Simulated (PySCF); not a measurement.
GeH3O4, charge -1, multiplicity 1. Atoms are numbered in the order given.

```xyz
8

O     -1.4040     1.1106     0.2293
Ge    -0.1058     0.0510     0.0337
O     -0.4049    -1.2651    -1.2003
O      1.4693     0.8527    -0.4948
O      0.5760    -0.9137     1.4237
H     -1.2541    -1.0553    -1.6071
H      1.2580     1.7768    -0.6726
H      1.4901    -0.6294     1.5387
```
Charge -1, spin multiplicity 1.

The structure is a stationary point at B3LYP-D3(BJ)/def2-SVPD. The multiplicity is an assumed one; no other spin state was optimised. The isomer is the one that the SMILES or the coordinates give; other isomers of the formula were not compared. One conformer was computed; it need not be the lowest.

These are PBE/def2-SVPD in PySCF values and carry that method's errors.

Isolated molecule, no solvent.

Computed frontier levels, gap, dipole moment and polarisability:
The highest occupied level comes out as -0.68 eV. The lowest empty level comes out as 2.90 eV, the orbital gap comes out as 3.58 eV and the dipole moment about the centre of nuclear charge comes out as 2.23 D. The mean static polarisability is 63.2 bohr³ (9.37 Å³) and the polarisability, principal values is 60.7, 63.7, 65.3 bohr³.
